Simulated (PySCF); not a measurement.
Gas-phase reaction: GeH2Cl2 + 3 HF → GeH3 + 2 HCl + 3 F

Energies from PySCF, thermal terms from the rigid-rotor harmonic-oscillator model, ideal gas at 1 bar. † marks an energy on the PBE0/def2-TZVP geometry and frequencies; other levels use their own. 6-31G* has spherical d functions here. Open shells (unrestricted): GeH3 (multiplicity 2), F (multiplicity 2); the rest are closed-shell singlets. Spin-orbit splitting is ignored; it lowers the true energy and changes the entropy of F. Ge: all electrons, no relativistic terms. GeH3: computed as isolated molecules; such fragments, hydroxides, amides, oligomers or adducts are transient or little studied in the gas.

| level | ΔH°(298 K), kJ |
|---|---|
| HF/6-31G* | 768 |
| HF/def2-TZVP† | ___ |
| PBE/def2-TZVP† | 1310 |
| ωB97M-V/def2-TZVP† | 1272 |
| ωB97X-V/def2-TZVP† | ___ |

Fill in the missing entries.


- HF/def2-TZVP†, ΔH°(298 K), kJ: 851
- ωB97X-V/def2-TZVP†, ΔH°(298 K), kJ: 1269
